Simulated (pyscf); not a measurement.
Structures and frequencies: ωB97X-D3(BJ)/def2-SVP in PySCF.

Q: What is the homolytic dissociation enthalpy (298 K, ωB97M-D3(BJ)/def2-TZVP) of the C–F bond of HO–Si(OH)(OH)–C(F)(F)–F (SMILES O[Si](O)(O)C(F)(F)F), to HO–Si(OH)(OH)–C•(F)–F + F•?

A: C–F to HO–Si(OH)(OH)–C•(F)–F + F•: 5.11 eV. The 7 functionals that were run give +4.95 (B3LYP-D3(BJ)) to +5.19 eV (PBE). Other isomers of HO–Si(OH)(OH)–C•(F)–F were not searched in full and may lie lower. Left out: the spin-orbit lowering of F.
